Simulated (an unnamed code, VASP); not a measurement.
# InB2 in two plane-wave programs

One calculation is typed for both programs; each brings its own data sets. How far apart do they land? The cell is generated by rule, not measured, and may not be a known phase. The cell is taken from a series of runs on this material, whose earlier steps may have relaxed, scaled, displaced or heated it; both programs get it as it stands.

Method: plane waves, with VASP 6.6.1 beside it; PBEsol, in the unnamed code.

The structure was built from a prototype and need not be the compound's stable phase.

## 1. Set-up

The structure is orthorhombic, space group Ima2 (No. 46). Conventional cell: a = 4.662 Å, b = 6.593 Å, c = 4.662 Å, α = 90.00°, β = 90.00°, γ = 90.00°. In has 12 B at 2.71 to 2.76 Å and 4 In at 2.85 Å nearest. Nearest to B lie 6 B at 2.25 to 2.41 Å and 6 In at 2.71 to 2.76 Å. B has 6 B at 2.25 to 2.41 Å and 6 In at 2.71 to 2.76 Å nearest. Farther neighbours are not listed.

## 2. The unnamed code: single point, PBEsol, pair 1

Unnamed-code runs on norm-conserving files, of PseudoDojo where its log says so.

With cell and atoms fixed, the geometry can't cause a difference; cores, projectors, grids and the points listed under the comparison can.

Input file input.yaml:

```yaml
crystal:
  lattice:
    - [0.0, 3.296251107, 3.296251107]
    - [3.296251107, 0.0, 3.296251107]
    - [3.296251107, 3.296251107, 0.0]
  atoms:
    - { symbol: In, position: [0.75, 0.7505188643, 0.75] }
    - { symbol: In, position: [0.5, 0.5005188643, 0.5] }
    - { symbol: B, position: [0.1339041499, 0.6044361514, 0.1339041499] }
    - { symbol: B, position: [0.125, 0.1311486013, 0.625] }
    - { symbol: B, position: [0.625, 0.1311486013, 0.125] }
    - { symbol: B, position: [0.1160958501, 0.1222444513, 0.1160958501] }
kpoints:
  mp_grid: { grid: [12, 12, 12] }
hamiltonian:
  xc: pbesol
  pseudopotentials: { kind: nc }
scf:
  occupations: { method: methfessel_paxton, width: 0.2 }
output:
  forces: true
  stress: true
  eigenvalues: true
```

On the command line:

```console
$ dft run input.yaml --threads 8 --pin off --max-ram 14336MiB --backend cpu --events-out ev --progress --plain --runs-dir out
```

Numbers of over 12 decimals in the logs are rounded to 6 here.

The program printed:

```text
Engine: dft, x86_64-unknown-linux-gnu
Pseudopotentials: kind: nc
Pseudopotential: In, nc, valence charge 13, recommended cutoff 952.398519 eV (normal), In.nc.paw (PseudoDojo's, or run here from an input of PseudoDojo's: the run reads no file of this project's for it)
Pseudopotential: B, nc, valence charge 3, recommended cutoff 1034.032677 eV (normal), B.nc.paw (PseudoDojo's, or run here from an input of PseudoDojo's: the run reads no file of this project's for it)
Functional definition: PBEsol
  exchange = pbesol_x
  correlation = pbesol_c
Crystal: 6 atoms, lattice volume = 71.629 Å³
Basis set: ecut = 1034.032677 eV, 5329 PW (Γ), exchange–correlation on 100×100×100 points (8 copies of the dense FFT grid, shifted against one another)
Bands: 25, of which v1, the nominal top of the filled ones, is band 19 counted from 1 (18 counted from 0)
Symmetry: 4 space group operations
Space group: Ima2 (ITA 46), of the structure as read, at distance tolerance 4.2e-5 Å
k-points: 280 of 1728 (time reversal used)
Non-local potential: In, projectors of the file, l = 0: 2, l = 1: 2, l = 2: 2
Non-local potential: B, projectors of the file, l = 0: 2, l = 1: 2
Initial density: superposition of atomic densities (chi_scale 0.1, normalization cell, long waves kept (reshape's long-wave potential 0.00 eV rms))
Initial wavefunctions: pseudopotential atomic-orbital guess
Functional: x = pbesol(κ = 0.804, μ = 0.123457), c = pbesol(β = 0.046)
SCF iter   1: F=—  HF=-3918.110203 eV  |F-HF|=—  |Δ(HF+E_count)|=         —  Δρ=2.94e-2  dr2=1.63e0  ethr=3.10e-3  ⟨swp⟩=5.7  Hψ=28783  notcnv=0
preconditioner: auto → Kerker (q_TF=auto, 2.455 Å⁻¹)  [metal: Δε(μ)=0.011 eV  Ē_g=12.243 eV  σ=0.200 eV  W_gap=0.04  n_scr=14 (ndim 8)  ℏωp=27.0 eV  f_vac=0.000  D(μ)=1.91/eV (n_scr^D=14)]
SCF iter   2: F=—  HF=-3917.763291 eV  |F-HF|=—  |Δ(HF+E_count)|=   3.47e-1  S|Δr|=    0.00e0  Δρ=1.80e-2  dr2=5.63e-1  ethr=3.10e-3  ⟨swp⟩=1.3  Hψ=9444  notcnv=0  defer=4
SCF iter   3: F=—  HF=-3917.586345 eV  |F-HF|=—  |Δ(HF+E_count)|=   1.77e-1  S|Δr|=    0.00e0  Δρ=3.00e-3  dr2=3.93e-3  ethr=1.48e-3  ⟨swp⟩=2.2  Hψ=11068  notcnv=0  defer=4
SCF iter   4: F=—  HF=-3917.586450 eV  |F-HF|=—  |Δ(HF+E_count)|=   1.05e-4  S|Δr|=    0.00e0  Δρ=3.86e-4  dr2=8.07e-5  ethr=1.04e-5  ⟨swp⟩=2.9  Hψ=13097  notcnv=0  defer=36
SCF iter   5: F=—  HF=-3917.586344 eV  |F-HF|=—  |Δ(HF+E_count)|=   1.06e-4  S|Δr|=    0.00e0  Δρ=1.21e-4  dr2=3.97e-6  ethr=2.12e-7  ⟨swp⟩=3.9  Hψ=18710  notcnv=0  defer=213
SCF iter   6: F=—  HF=-3917.586343 eV  |F-HF|=—  |Δ(HF+E_count)|=   1.03e-6  S|Δr|=    0.00e0  Δρ=2.91e-5  dr2=2.57e-7  ethr=1.05e-8  ⟨swp⟩=2.5  Hψ=13136  notcnv=0  defer=213
SCF iter   7: F=-3917.586343 eV  HF=-3917.586343 eV  |F-HF|=4.51e-9  |Δ(HF+E_count)|=   3.85e-9  S|Δr|=    0.00e0  Δρ=4.31e-6  dr2=7.30e-9  ethr=2.63e-10  ⟨swp⟩=13.3  Hψ=44181  notcnv=0
SCF 1 converged in 7 iterations: F = -3917.586343 eV  dr2 = 7.30e-9
SCF converged after 7 iterations
Stability not checked: this state was not tested for a lower state beside it, because cold or Methfessel-Paxton smearing, or corrected tetrahedra, fill the levels in a way that the test cannot read (fill_not_monotonic; see scf.lower_state_search)
Free energy (F): -3917.586343 eV
Harris-Foulkes:  -3917.586343 eV  (|F-HF|=4.51e-9)
Internal energy: -3917.588335 eV  (E = F + TS)
E sigma→0 (E₀):  -3917.586841 eV
Entropy (-TS):   0.001992 eV (0.332 meV/atom)
Fermi energy:    12.538209 eV
--- Per-component energies (eV) ---
  E_band       = 81.087509
  E_kinetic    = 2465.640614
  E_local      = -2350.992341  (includes V_loc(G=0)·N_el)
  E_nonlocal   = -786.070863
  E_hartree    = 764.909409
  E_xc         = -1205.677834
  E_vxc        = -777.306081  (∫ρ·V_xc dr)
  E_ewald      = -2805.397320
  E_smearing   = 0.001992  (= −TS)
  E_closure    = 0.000000  (closes the sum)
  Σ components = -3917.586343   (vs F -3917.586343, Δ=0.00e0)
--- Forces (eV/Å), atoms counted from 1 ---
  atom   1  In     0.18815678    -0.00297857     0.18815678
  atom   2  In     0.18815678     0.00297857     0.18815678
  atom   3  B     -0.39210581     0.59600212    -0.39210581
  atom   4  B      0.20395323     0.00000000     0.20395323
  atom   5  B      0.20395323     0.00000000     0.20395323
  atom   6  B     -0.39210581    -0.59600212    -0.39210581
  max |Σ_I F_I| component: 8.41e-6 eV/Å
--- Stress (GPa, compression-positive) ---
       -0.124829       0.000000       0.172297
        0.000000      -0.077360       0.000000
        0.172297       0.000000      -0.124829
  P = ⅓ Tr σ = -0.1090 GPa (-1.090 kbar)
--- Band table (eV; the first three rows and the last of 280) ---
  k-point 0: bands = [... 15 lower, 9.1962, 9.2609, 9.2750, 9.5045, 11.6043, 11.6200, 13.4579, 13.4605, ... 2 higher]
  k-point 1: bands = [... 15 lower, 9.4293, 9.4849, 9.5901, 10.3358, 11.2409, 11.2643, 12.8558, 13.9614, ... 2 higher]
  k-point 2: bands = [... 15 lower, 9.7791, 9.7958, 9.9217, 10.8131, 10.8251, 11.6074, 12.3279, 14.9630, ... 2 higher]
  k-point 279: bands = [... 15 lower, 6.0065, 13.5319, 13.6772, 14.0154, 14.1062, 14.4402, 14.5535, 15.1835, ... 2 higher]
```

It took 9.6 s on 8 threads of Intel Xeon Platinum 8488C (Sapphire Rapids), shared host; peak memory 1.4 GiB.

In the SCF lines HF is the Harris–Foulkes energy and dr2 the Hartree energy of the density residual, in eV; the loop may stop once dr2 is under the threshold and the program's other checks hold. Hψ counts applications of the Hamiltonian.

The run ends at a pressure of -0.11 GPa, with forces up to 0.81 eV/Å.

## 3. VASP: single point, PBEsol, pair 1

The same cell, functional, mesh and smearing now go to VASP, with its own data sets.

Lines of VASP's logs that name or quote its potential files are left out.

Input file INCAR:

```
SYSTEM = InB2
PREC = Accurate
ENCUT = 500
EDIFF = 1E-06
NELM = 120
ISMEAR = 1
SIGMA = 0.2
LREAL = .FALSE.
ALGO = Normal
GGA = PS
NBANDS = 25
LORBIT = 11
LWAVE = .FALSE.
LCHARG = .FALSE.
ISIF = 2
LASPH = .TRUE.
GGA_COMPAT = .FALSE.
KPAR = 2
```

Input file POSCAR:

```
InB2
1.0
    0.0000000000      3.2962511070      3.2962511070
    3.2962511070      0.0000000000      3.2962511070
    3.2962511070      3.2962511070      0.0000000000
In B
2 4
Direct
    0.7500000000      0.7505188643      0.7500000000
    0.5000000000      0.5005188643      0.5000000000
    0.1339041499      0.6044361515      0.1339041499
    0.1250000000      0.1311486013      0.6250000000
    0.6250000000      0.1311486013      0.1250000000
    0.1160958501      0.1222444512      0.1160958501
```

Input file KPOINTS:

```
Automatic mesh
0
Gamma
12 12 12
0 0 0
```

The projector-augmented-wave data sets are In_d and B (PBE family, release 64).

On the command line:

```console
$ mpirun -np 2 vasp_std
```

The program printed:

```text
[banner, memory and clock lines left out]
running    2 mpi-ranks, on    1 nodes
 distrk:  each k-point on    1 cores,    2 groups
 distr:  one band on    1 cores,    1 groups

 POSCAR found type information on POSCAR InB
 POSCAR found :  2 types and       6 ions
|                                                                             |
|               ----> ADVICE to this user running VASP <----                  |
|                                                                             |
|     You enforced a specific xc type in the INCAR file but a different       |
|     [... a line on the potential file left out ...]
|     I HOPE YOU KNOW WHAT YOU ARE DOING!                                     |
|                                                                             |

 LDA part: xc-table for (Slater+PW92), standard interpolation
 POSCAR, INCAR and KPOINTS ok, starting setup
 FFT: planning ... GRIDC
 FFT: planning ... GRID_SOFT
 FFT: planning ... GRID
 WAVECAR not read
 entering main loop
       N       E                     dE             d eps       ncg     rms          rms(c)
DAV:   1     0.287663826845E+03    0.28766E+03   -0.17826E+04 14001   0.192E+03
DAV:   2     0.645362772505E+00   -0.28702E+03   -0.28117E+03 14244   0.417E+02
DAV:   3    -0.240078927595E+02   -0.24653E+02   -0.24155E+02 17800   0.135E+02
DAV:   4    -0.247902655136E+02   -0.78237E+00   -0.77583E+00 17613   0.226E+01
DAV:   5    -0.248184572565E+02   -0.28192E-01   -0.28181E-01 22047   0.395E+00    0.797E+00
DAV:   6    -0.240480868661E+02    0.77037E+00   -0.21907E+00 20826   0.240E+01    0.458E+00
DAV:   7    -0.240036016166E+02    0.44485E-01   -0.37478E-01 22729   0.451E+00    0.143E+00
DAV:   8    -0.239922434471E+02    0.11358E-01   -0.33675E-02 20320   0.210E+00    0.325E-01
DAV:   9    -0.239908229976E+02    0.14204E-02   -0.50985E-03 20810   0.114E+00    0.130E-01
DAV:  10    -0.239906750283E+02    0.14797E-03   -0.72627E-04 22541   0.372E-01    0.700E-02
DAV:  11    -0.239906768553E+02   -0.18270E-05   -0.98142E-05 22091   0.955E-02    0.177E-02
DAV:  12    -0.239906750034E+02    0.18519E-05   -0.15244E-05 17889   0.281E-02    0.119E-02
DAV:  13    -0.239906751321E+02   -0.12878E-06   -0.56746E-07 10096   0.823E-03
   1 F= -.23990675E+02 E0= -.23991334E+02  d E =0.197642E-02
```

OUTCAR, selected parts (step 3):

```text
ion  position               nearest neighbor table
   1  0.750  0.751  0.750-   6 2.71   5 2.71   4 2.71   6 2.73   6 2.73   4 2.73   5 2.73   3 2.74
                             3 2.74   5 2.76   4 2.76   3 2.76   2 2.85   2 2.85   2 2.85   2 2.85
   2  0.500  0.501  0.500-   3 2.71   4 2.71   5 2.71   3 2.73   3 2.73   5 2.73   4 2.73   6 2.74
                             6 2.74   4 2.76   5 2.76   6 2.76   1 2.85   1 2.85   1 2.85   1 2.85
   3  0.134  0.604  0.134-   2 2.71   2 2.73   2 2.73   1 2.74   1 2.74   1 2.76
   4  0.125  0.131  0.625-   1 2.71   2 2.71   1 2.73   2 2.73   2 2.76   1 2.76
   5  0.625  0.131  0.125-   1 2.71   2 2.71   1 2.73   2 2.73   1 2.76   2 2.76
   6  0.116  0.122  0.116-   1 2.71   1 2.73   1 2.73   2 2.74   2 2.74   2 2.76

  LATTYP: Found a face centered cubic cell.
 ALAT       =     6.5925022140

 Subroutine GETGRP returns: Found  4 space group operations
 (whereof  2 operations were pure point group operations)

The static configuration has the point symmetry C_1h.
 The point group associated with its full space group is C_2v.

 Found    280 irreducible k-points:

   k-points           NKPTS =    280   k-points in BZ     NKDIM =    280   number of bands    NBANDS=     25

   dimension x,y,z NGX =    36 NGY =   36 NGZ =   36
   dimension x,y,z NGXF=    72 NGYF=   72 NGZF=   72

   ENCUT  =  500.0 eV  36.75 Ry    6.06 a.u.   8.50  8.50  8.50*2*pi/ulx,y,z

   NELECT =      38.0000    total number of electrons

 k-points in reciprocal lattice and weights: Automatic mesh
   0.00000000  0.00000000  0.00000000       0.001
   0.08333333  0.00000000  0.00000000       0.002
   0.00000000  0.08333333  0.00000000       0.002
   0.16666667  0.00000000  0.00000000       0.002
   0.00000000  0.16666667  0.00000000       0.002
   0.25000000  0.00000000  0.00000000       0.002
   0.00000000  0.25000000  0.00000000       0.002
   0.33333333  0.00000000  0.00000000       0.002
   0.00000000  0.33333333  0.00000000       0.002
[...]
-0.25000000  0.50000000  0.25000000       0.001
   0.25000000 -0.25000000  0.50000000       0.002

 average (electrostatic) potential at core
       1 -92.3184       2 -92.3184       3 -25.0735       4 -25.0834       5 -25.0834
       6 -25.0735

 E-fermi :   9.0527

 k-point     1 :       0.0000    0.0000    0.0000
  band No.  band energies     occupation
    ...
     17       5.7764      2.00000
     18       5.7904      2.00000
     19       6.0187      2.00000
     20       8.1292      2.00000
     21       8.1448      2.00000
     22       9.9667     -0.00000
     23       9.9693     -0.00000
     24       9.9827     -0.00000
     25      11.0293     -0.00000

 k-point     2 :       0.0833    0.0000    0.0000
  band No.  band energies     occupation
    ...
     17       6.0009      2.00000
     18       6.1055      2.00000
     19       6.8505      2.00000
     20       7.7646      2.00000
     21       7.7878      2.00000
     22       9.3745     -0.04530
     23      10.4711     -0.00000
     24      10.4861     -0.00000
     25      11.8846     -0.00000

 k-point     3 :       0.0000    0.0833    0.0000
  band No.  band energies     occupation
    ...
     17       5.9888      2.00000
     18       6.0917      2.00000
     19       6.8630      2.00000
     20       7.7730      2.00000
     21       7.7876      2.00000
     22       9.3835     -0.04116
     23      10.4679     -0.00000
     24      10.4748     -0.00000
     25      11.8878     -0.00000

  Total       -0.1992016     -0.1762301     -0.1992016      0.0000000     -0.0000000      0.0769943
  in kB       -4.4556662     -3.9418472     -4.4556662      0.0000000     -0.0000000      1.7221785
  external PRESSURE =      -4.2843932 kB  Pullay stress =       0.0000000 kB

  energy-cutoff  :      500.00
  volume of cell :       71.63
      direct lattice vectors                 reciprocal lattice vectors
     0.000000000  3.296251107  3.296251107    -0.151687473  0.151687473  0.151687473
     3.296251107  0.000000000  3.296251107     0.151687473 -0.151687473  0.151687473
     3.296251107  3.296251107  0.000000000     0.151687473  0.151687473 -0.151687473

 POSITION                                       TOTAL-FORCE (eV/Angst)
 -----------------------------------------------------------------------------------
      4.94609      4.94438      4.94609         0.186100     -0.002897      0.186100
      3.29796      3.29625      3.29796         0.186100      0.002897      0.186100
      2.43376      0.88276      2.43376        -0.391392      0.596631     -0.391392
      2.49246      2.47219      0.84433         0.205292     -0.000000      0.205292
      0.84433      2.47219      2.49246         0.205292     -0.000000      0.205292
      0.78563      0.76536      0.78563        -0.391392     -0.596631     -0.391392
 -----------------------------------------------------------------------------------
    total drift:                               -0.000243      0.000000     -0.000243

  FREE ENERGIE OF THE ION-ELECTRON SYSTEM (eV)
  ---------------------------------------------------
  free  energy   TOTEN  =       -23.9906751321 eV

  energy  without entropy=      -23.9926515536  energy(sigma->0) =      -23.99133394

 total charge
# of ion       s       p       d       tot
------------------------------------------
    1        0.882   0.682   9.972  11.536
    2        0.882   0.682   9.972  11.536
    3        0.736   0.766   0.000   1.502
    4        0.737   0.766   0.000   1.502
    5        0.737   0.766   0.000   1.502
    6        0.736   0.766   0.000   1.502
--------------------------------------------------
tot          4.709   4.428  19.945  29.082

[... 3 further parts left out ...]
```

The run ends at a pressure of -0.43 GPa, with forces up to 0.81 eV/Å.

## 4. Comparison

Known differences besides the potentials themselves: the cutoff is 1034.03 eV in the unnamed code and 500 eV in VASP. Total energies have different zeros and are not compared.

Both answers:

```tsv
quantity	unnamed code	VASP	difference
pressure (GPa)	-0.11	-0.43	+0.32
```

Forces (eV/Å; atoms numbered as in POSCAR):

```tsv
atom	unnamed code x, y, z	VASP x, y, z
In1	0.188, -0.003, 0.188	0.186, -0.003, 0.186
In2	0.188, 0.003, 0.188	0.186, 0.003, 0.186
B3	-0.392, 0.596, -0.392	-0.391, 0.597, -0.391
B4	0.204, 0.000, 0.204	0.205, 0.000, 0.205
B5	0.204, 0.000, 0.204	0.205, 0.000, 0.205
B6	-0.392, -0.596, -0.392	-0.391, -0.597, -0.391
```

The forces differ by 1.2 meV/Å r.m.s., which is 0.4 % of the r.m.s. force of 0.301 eV/Å (both taken over all components).

## 5. The unnamed code: single point, PBEsol, pair 2

With cell and atoms fixed, the geometry can't cause a difference; cores, projectors, grids and the points listed under the comparison can.

The cell is taken from a series of runs on this material, whose earlier steps may have relaxed, scaled, displaced or heated it; both programs get it as it stands.

input.yaml, the sections that differ from step 2:

```yaml
crystal:
  lattice:
    - [0.0, 3.296251107, 3.296251107]
    - [3.296251107, 0.0, 3.296251107]
    - [3.296251107, 3.296251107, 0.0]
  atoms:
    - { symbol: In, position: [0.75, 0.7509080125, 0.75] }
    - { symbol: In, position: [0.5, 0.5009080125, 0.5] }
    - { symbol: B, position: [0.1405822624, 0.589013265, 0.1405822624] }
    - { symbol: B, position: [0.125, 0.1357600522, 0.625] }
    - { symbol: B, position: [0.625, 0.1357600522, 0.125] }
    - { symbol: B, position: [0.1094177376, 0.1201777898, 0.1094177376] }
# kpoints, hamiltonian, scf, output: as in step 2
```

On the command line:

```console
$ dft run input.yaml --threads 8 --pin off --max-ram 14336MiB --backend cpu --events-out ev --progress --plain --runs-dir out
```

The program printed:

```text
[...]
Crystal: 6 atoms, lattice volume = 71.629 Å³
Basis set: ecut = 1034.032677 eV, 5329 PW (Γ), exchange–correlation on 100×100×100 points (8 copies of the dense FFT grid, shifted against one another)
Bands: 25, of which v1, the nominal top of the filled ones, is band 19 counted from 1 (18 counted from 0)
Symmetry: 4 space group operations
[...]
k-point 0: bands = [... 15 lower, 9.0827, 9.2711, 9.3096, 9.4964, 11.6709, 11.7122, 13.4349, 13.4435, ... 2 higher]
  k-point 1: bands = [... 15 lower, 9.3295, 9.4673, 9.6307, 10.3000, 11.2955, 11.3542, 12.8387, 13.9535, ... 2 higher]
  k-point 2: bands = [... 15 lower, 9.7028, 9.8062, 9.9187, 10.8401, 10.8677, 11.5956, 12.3158, 14.9615, ... 2 higher]
  k-point 279: bands = [... 15 lower, 6.0132, 13.1680, 13.3815, 13.9938, 14.1131, 14.6855, 14.9568, 15.2110, ... 2 higher]
[key lines of the parts left out:]
SCF converged after 7 iterations
Free energy (F): -3917.736153 eV
Fermi energy:    12.498595 eV
P = ⅓ Tr σ = -0.2726 GPa (-2.726 kbar)
```

Wall time 9.5 s (8 threads of Intel Xeon Platinum 8488C (Sapphire Rapids), shared host); peak memory 1.4 GiB.

The run ends at a pressure of -0.27 GPa, with forces up to 1.4 eV/Å.

(Continued in part 2 of 2.)

[Lines on the potential files, build, host, timing and source positions are cut from VASP's logs without a mark.]

[Logs are printed without paths, hosts, clocks, repeated set-up lines and the standing remarks that a program may print on its own settings, such as how far it seeks lower states.]

[Hosts, paths, dates, database ids (printed as entryN), source tags and the programs' standing remarks are cut or masked in the printed files.]

[VASP runs that did not converge can be left out without a line of their own.]
